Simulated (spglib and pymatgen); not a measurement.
RbBaPO4 structure problem

```cif
data_Ba4O16P4Rb4
_chemical_formula_sum 'Rb4 Ba4 P4 O16'
_space_group_name_H-M_alt 'Pnma'
_space_group_IT_number 62
_space_group_name_Hall '-P 2ac 2n'
_cell_length_a 7.94988
_cell_length_b 5.80588
_cell_length_c 10.26223
_cell_angle_alpha 90.000
_cell_angle_beta 90.000
_cell_angle_gamma 90.000
loop_
_space_group_symop_operation_xyz
  'x, y, z'
  '-x, -y, -z'
  '-x+1/2, -y, z+1/2'
  'x+1/2, y, -z+1/2'
  'x+1/2, -y+1/2, -z+1/2'
  '-x+1/2, y+1/2, z+1/2'
  '-x, y+1/2, -z'
  'x, -y+1/2, z'
loop_
_atom_site_label
_atom_site_type_symbol
_atom_site_symmetry_multiplicity
_atom_site_Wyckoff_symbol
_atom_site_fract_x
_atom_site_fract_y
_atom_site_fract_z
_atom_site_occupancy
Rb1 Rb 4 c 0.34370 0.25000 0.08427 1
Ba1 Ba 4 c 0.00075 0.25000 0.80829 1
P1 P 4 c 0.27027 0.25000 0.41418 1
O1 O 8 d 0.20898 0.02894 0.34152 1
O2 O 4 c 0.46671 0.25000 0.41852 1
O3 O 4 c 0.19969 0.25000 0.55686 1
```

### Question
Which lines does a powder of this crystal give with Co Kα radiation (λ = 1.79026 Å)?

### Answer
Simulated powder pattern, Co Kα, λ = 1.79026 Å (kinematic, ideal powder, no thermal factors, no anomalous dispersion; the 30 strongest lines at most, above 1 %, up to 2θ = 90°):

| 2θ (°) | d (Å) | I/Imax (%) | hkl |
|---|---|---|---|
| 20.41 | 5.053 | 22 | (011) |
| 29.98 | 3.461 | 72 | (112) |
| 31.68 | 3.280 | 17 | (210) |
| 33.10 | 3.142 | 61 | (202)+(103) |
| 33.30 | 3.124 | 100 | (211) |
| 35.36 | 2.947 | 65 | (013) |
| 35.92 | 2.903 | 60 | (020) |
| 40.39 | 2.593 | 14 | (203) |
| 40.84 | 2.566 | 33 | (301)+(004) |
| 43.65 | 2.408 | 11 | (122) |
| 44.89 | 2.344 | 9.7 | (220) |
| 46.12 | 2.285 | 7.9 | (221) |
| 46.87 | 2.251 | 23 | (114) |
| 49.64 | 2.132 | 54 | (222)+(123) |
| 50.59 | 2.095 | 13 | (303) |
| 53.54 | 1.987 | 19 | (105)+(400) |
| 55.15 | 1.934 | 12 | (223) |
| 55.50 | 1.922 | 17 | (321)+(024) |
| 57.89 | 1.850 | 18 | (411)+(131) |
| 60.93 | 1.766 | 10 | (132)+(412) |
| 61.26 | 1.757 | 30 | (314) |
| 62.90 | 1.716 | 13 | (231) |
| 64.20 | 1.684 | 11 | (033) |
| 66.17 | 1.640 | 19 | (125)+(420) |
| 72.34 | 1.517 | 16 | (134)+(511) |
| 76.15 | 1.451 | 9.5 | (040) |
| 80.76 | 1.382 | 11 | (226)+(521) |
| 84.23 | 1.335 | 14 | (334) |
| 85.58 | 1.318 | 9.6 | (242)+(143) |
| 85.69 | 1.316 | 7.9 | (514) |

Coordinates from mp-17832 of the Materials Project (computed, not measured). By spglib and pymatgen, symprec 0.01 Å.
